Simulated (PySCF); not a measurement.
Gas-phase reaction: 3 C2H2 (acetylene) + 6 CH3 ⇌ 4 C3H6 (propylene)

Energies from PySCF (xtb for GFN2), thermal terms from the rigid-rotor harmonic-oscillator model, ideal gas at 1 bar. The comparison is the NASA 1993 polynomial table, which mixes measured and estimated data. † marks an energy on the PBE0/def2-TZVP geometry and frequencies; other levels use their own. CCSD(T) freezes the core. 6-31G* has spherical d functions here. Open shells (unrestricted): CH3 (multiplicity 2); the rest are closed-shell singlets. GFN2 has no spin-polarisation term. CCSD(T) isn't extrapolated to the basis-set limit.

Levels: a) GFN2-xTB; b) PBE/def2-TZVP†; c) CCSD(T)/def2-SVP†; d) HF/6-31G*; e) BLYP/def2-TZVP†.

Order the levels by the distance of their ΔH°(298 K) from the table for this reaction, closest first.

c (-2 kJ), b (-38 kJ), e (+109 kJ), d (+364 kJ), a (-425 kJ)

The table gives -1487 kJ. The order holds for this reaction alone, and for the 1993 entries, some of which have been revised since.
